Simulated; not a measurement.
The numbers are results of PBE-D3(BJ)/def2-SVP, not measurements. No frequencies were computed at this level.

Input for the program:
```yaml
crystal:
  periodic: [false, false, false]
  atoms:
    - { symbol: Zr, position_ang: [-0.028193, 0.152907, 0.092201] }
    - { symbol: O, position_ang: [0.017097, -1.682344, -0.370013] }
    - { symbol: H, position_ang: [0.553042, -2.321753, 0.117831] }
    - { symbol: O, position_ang: [1.155227, 0.437446, 1.542795] }
    - { symbol: H, position_ang: [0.829759, 0.935539, 2.305483] }
    - { symbol: O, position_ang: [-1.693591, 0.95727, 0.507823] }
    - { symbol: H, position_ang: [-2.190204, 1.480412, -0.134754] }
    - { symbol: N, position_ang: [0.677051, 1.176654, -1.524743] }
    - { symbol: H, position_ang: [0.896154, 0.568958, -2.32739] }
    - { symbol: H, position_ang: [1.527865, 1.729297, -1.347694] }
basis:
  gaussian: { orbitals: def2-svp }
hamiltonian:
  xc: pbe
  dispersion: d3bj
relax:
  max_steps: 150
```

Output:

```
Functional definition: PBE
1169 factors; their error is unknown
mean field evaluation 1: about -8960.2686 eV, gradient 1.2e2 eV
mean field evaluation 2: about -8788.9802 eV, gradient 2.8e2 eV
mean field evaluation 4: about -8983.7090 eV, gradient 2.3e1 eV
mean field evaluation 8: about -8984.8666 eV, gradient 2.6e-1 eV
mean field evaluation 16: about -8984.8314 eV, gradient 1.0e-3 eV
mean field -8984.83140140 eV, -330.1864638640 hartree, gradient 6.8e-5 eV, S^2 0.000000; 0 other end points of the search recorded, 0 dependent functions left out
reference -8984.83148668 eV, -330.1864669978 hartree; 24, 24 occupied and 88, 88 virtual orbitals, 1169 factors
relax step   1: F+E_penalty+E_count = -8985.01235634 eV  Δ(F+E_penalty+E_count) = +0.000e0 eV  max|allowed force component| = 2.125e0 eV/Å  Δτ_max = 0.0000 Å  (29 SCF iters, accepted)
these checks for a lower state are left out or cut short: starts, cluster_reference, orbital_swaps, neighbouring_geometries, increment
1169 factors; their error is unknown
mean field -8985.26798861 eV, -330.2025081482 hartree, gradient 2.2e-5 eV, S^2 0.000000; 0 other end points of the search recorded, 0 dependent functions left out
reference -8985.26807616 eV, -330.2025113653 hartree; 24, 24 occupied and 88, 88 virtual orbitals, 1169 factors
relax step   2: F+E_penalty+E_count = -8985.44082662 eV  Δ(F+E_penalty+E_count) = -4.285e-1 eV  max|allowed force component| = 8.483e-1 eV/Å  Δτ_max = 0.1944 Å  (34 SCF iters, accepted)
these checks for a lower state are left out or cut short: starts, cluster_reference, orbital_swaps, neighbouring_geometries, increment
1169 factors; their error is unknown
mean field evaluation 32: about -8985.3270 eV, gradient 1.7e-3 eV
mean field -8985.32702587 eV, -330.2046777271 hartree, gradient 1.5e-5 eV, S^2 0.000000; 0 other end points of the search recorded, 0 dependent functions left out
reference -8985.32711375 eV, -330.2046809568 hartree; 24, 24 occupied and 88, 88 virtual orbitals, 1169 factors
relax step   3: F+E_penalty+E_count = -8985.49873040 eV  Δ(F+E_penalty+E_count) = -5.790e-2 eV  max|allowed force component| = 8.909e-1 eV/Å  Δτ_max = 0.1255 Å  (28 SCF iters, accepted)
these checks for a lower state are left out or cut short: starts, cluster_reference, orbital_swaps, neighbouring_geometries, increment
1169 factors; their error is unknown
mean field -8985.35698818 eV, -330.2057788219 hartree, gradient 1.9e-5 eV, S^2 0.000000; 0 other end points of the search recorded, 0 dependent functions left out
reference -8985.35707640 eV, -330.2057820639 hartree; 24, 24 occupied and 88, 88 virtual orbitals, 1169 factors
relax step   4: F+E_penalty+E_count = -8985.52856044 eV  Δ(F+E_penalty+E_count) = -2.983e-2 eV  max|allowed force component| = 9.241e-1 eV/Å  Δτ_max = 0.1076 Å  (33 SCF iters, accepted)
these checks for a lower state are left out or cut short: starts, cluster_reference, orbital_swaps, neighbouring_geometries, increment
1169 factors; their error is unknown
mean field -8985.43234185 eV, -330.2085480181 hartree, gradient 9.9e-6 eV, S^2 0.000000; 0 other end points of the search recorded, 0 dependent functions left out
reference -8985.43243055 eV, -330.2085512777 hartree; 24, 24 occupied and 88, 88 virtual orbitals, 1169 factors
relax step   5: F+E_penalty+E_count = -8985.60260580 eV  Δ(F+E_penalty+E_count) = -7.405e-2 eV  max|allowed force component| = 3.382e-1 eV/Å  Δτ_max = 0.1299 Å  (28 SCF iters, accepted)
these checks for a lower state are left out or cut short: starts, cluster_reference, orbital_swaps, neighbouring_geometries, increment
1169 factors; their error is unknown
mean field -8985.44589994 eV, -330.2090462689 hartree, gradient 2.2e-5 eV, S^2 0.000000; 0 other end points of the search recorded, 0 dependent functions left out
reference -8985.44598892 eV, -330.2090495387 hartree; 24, 24 occupied and 88, 88 virtual orbitals, 1169 factors
relax step   6: F+E_penalty+E_count = -8985.61564306 eV  Δ(F+E_penalty+E_count) = -1.304e-2 eV  max|allowed force component| = 3.208e-1 eV/Å  Δτ_max = 0.2000 Å  (32 SCF iters, accepted)
these checks for a lower state are left out or cut short: starts, cluster_reference, orbital_swaps, neighbouring_geometries, increment
1169 factors; their error is unknown
mean field evaluation 64: about -8985.4488 eV, gradient 1.2e-5 eV
mean field -8985.44879066 eV, -330.2091525009 hartree, gradient 1.2e-5 eV, S^2 0.000000; 0 other end points of the search recorded, 0 dependent functions left out
reference -8985.44887933 eV, -330.2091557593 hartree; 24, 24 occupied and 88, 88 virtual orbitals, 1169 factors
relax step   7: F+E_penalty+E_count = -8985.61822373 eV  Δ(F+E_penalty+E_count) = -2.581e-3 eV  max|allowed force component| = 1.345e-1 eV/Å  Δτ_max = 0.1414 Å  (28 SCF iters, accepted)
these checks for a lower state are left out or cut short: starts, cluster_reference, orbital_swaps, neighbouring_geometries, increment
1169 factors; their error is unknown
mean field -8985.46103399 eV, -330.2096024349 hartree, gradient 2.2e-5 eV, S^2 0.000000; 0 other end points of the search recorded, 0 dependent functions left out
reference -8985.46112282 eV, -330.2096056995 hartree; 24, 24 occupied and 88, 88 virtual orbitals, 1169 factors
relax step   8: F+E_penalty+E_count = -8985.63016197 eV  Δ(F+E_penalty+E_count) = -1.194e-2 eV  max|allowed force component| = 4.704e-2 eV/Å  Δτ_max = 0.1283 Å  (33 SCF iters, accepted)
these checks for a lower state are left out or cut short: starts, cluster_reference, orbital_swaps, neighbouring_geometries, increment
1169 factors; their error is unknown
mean field -8985.46267630 eV, -330.2096627887 hartree, gradient 1.1e-5 eV, S^2 0.000000; 0 other end points of the search recorded, 0 dependent functions left out
reference -8985.46276494 eV, -330.2096660460 hartree; 24, 24 occupied and 88, 88 virtual orbitals, 1169 factors
relax step   9: F+E_penalty+E_count = -8985.63187807 eV  Δ(F+E_penalty+E_count) = -1.716e-3 eV  max|allowed force component| = 2.489e-2 eV/Å  Δτ_max = 0.0767 Å  (29 SCF iters, accepted)
these checks for a lower state are left out or cut short: starts, cluster_reference, orbital_swaps, neighbouring_geometries, increment
1169 factors; their error is unknown
mean field -8985.46308975 eV, -330.2096779827 hartree, gradient 2.1e-5 eV, S^2 0.000000; 0 other end points of the search recorded, 0 dependent functions left out
reference -8985.46317843 eV, -330.2096812414 hartree; 24, 24 occupied and 88, 88 virtual orbitals, 1169 factors
relax step  10: F+E_penalty+E_count = -8985.63228598 eV  Δ(F+E_penalty+E_count) = -4.079e-4 eV  max|allowed force component| = 7.241e-3 eV/Å  Δτ_max = 0.0356 Å  (28 SCF iters, accepted)
these checks for a lower state are left out or cut short: starts, cluster_reference, orbital_swaps, neighbouring_geometries, increment
1169 factors; their error is unknown
mean field -8985.46313365 eV, -330.2096795961 hartree, gradient 2.2e-5 eV, S^2 0.000000; 0 other end points of the search recorded, 0 dependent functions left out
reference -8985.46322231 eV, -330.2096828541 hartree; 24, 24 occupied and 88, 88 virtual orbitals, 1169 factors
relax step  11: F+E_penalty+E_count = -8985.63230209 eV  Δ(F+E_penalty+E_count) = -1.611e-5 eV  max|allowed force component| = 4.546e-2 eV/Å  Δτ_max = 0.0122 Å  (28 SCF iters, accepted)
these checks for a lower state are left out or cut short: starts, cluster_reference, orbital_swaps, neighbouring_geometries, increment
1169 factors; their error is unknown
mean field evaluation 96: about -8985.4632 eV, gradient 1.2e-4 eV
mean field -8985.46316621 eV, -330.2096807924 hartree, gradient 2.2e-5 eV, S^2 0.000000; 0 other end points of the search recorded, 0 dependent functions left out
reference -8985.46325486 eV, -330.2096840503 hartree; 24, 24 occupied and 88, 88 virtual orbitals, 1169 factors
relax step  12: F+E_penalty+E_count = -8985.63233692 eV  Δ(F+E_penalty+E_count) = -3.483e-5 eV  max|allowed force component| = 2.033e-2 eV/Å  Δτ_max = 0.0031 Å  (23 SCF iters, accepted)
these checks for a lower state are left out or cut short: starts, cluster_reference, orbital_swaps, neighbouring_geometries, increment
1169 factors; their error is unknown
mean field -8985.46317989 eV, -330.2096812952 hartree, gradient 2.1e-5 eV, S^2 0.000000; 0 other end points of the search recorded, 0 dependent functions left out
reference -8985.46326854 eV, -330.2096845532 hartree; 24, 24 occupied and 88, 88 virtual orbitals, 1169 factors
relax step  13: F+E_penalty+E_count = -8985.63235384 eV  Δ(F+E_penalty+E_count) = -1.692e-5 eV  max|allowed force component| = 4.862e-3 eV/Å  Δτ_max = 0.0037 Å  (29 SCF iters, accepted)
1169 factors; their error is unknown
mean field -8985.46317989 eV, -330.2096812952 hartree, gradient 2.1e-5 eV, S^2 0.000000; 1 other end points of the search recorded, 0 dependent functions left out
reference -8985.46326854 eV, -330.2096845532 hartree; 24, 24 occupied and 88, 88 virtual orbitals, 1169 factors
Total energy: -8985.63244250 eV, -330.2159015813 hartree
Atom 0 at     0.114240     0.199251     0.111111 Å, force     0.000086     0.004862     0.001363 eV/Å
Atom 1 at     0.143184    -1.721133    -0.204871 Å, force    -0.000866    -0.003008    -0.000789 eV/Å
Atom 2 at    -0.087183    -2.652530    -0.090816 Å, force     0.000247    -0.000034     0.000228 eV/Å
Atom 3 at     1.079784     0.828214     1.680147 Å, force    -0.000982     0.001001     0.001703 eV/Å
Atom 4 at     1.246455     1.013633     2.613730 Å, force     0.000217    -0.001093    -0.002249 eV/Å
Atom 5 at    -1.749410     0.759608     0.280717 Å, force     0.001352     0.000967    -0.004080 eV/Å
Atom 6 at    -2.524085     1.257289    -0.014337 Å, force     0.001643    -0.001979     0.002665 eV/Å
Atom 7 at     0.997135     1.079331    -1.519049 Å, force    -0.002784     0.001847    -0.001726 eV/Å
Atom 8 at     1.027329     0.694746    -2.470264 Å, force     0.000835    -0.000579     0.001802 eV/Å
Atom 9 at     1.496758     1.975977    -1.524828 Å, force     0.000252    -0.001985     0.001083 eV/Å
Dipole moment:    -0.106656     0.021947     0.022509 e Å
```

Cost: about 60 core-seconds (a rough figure).
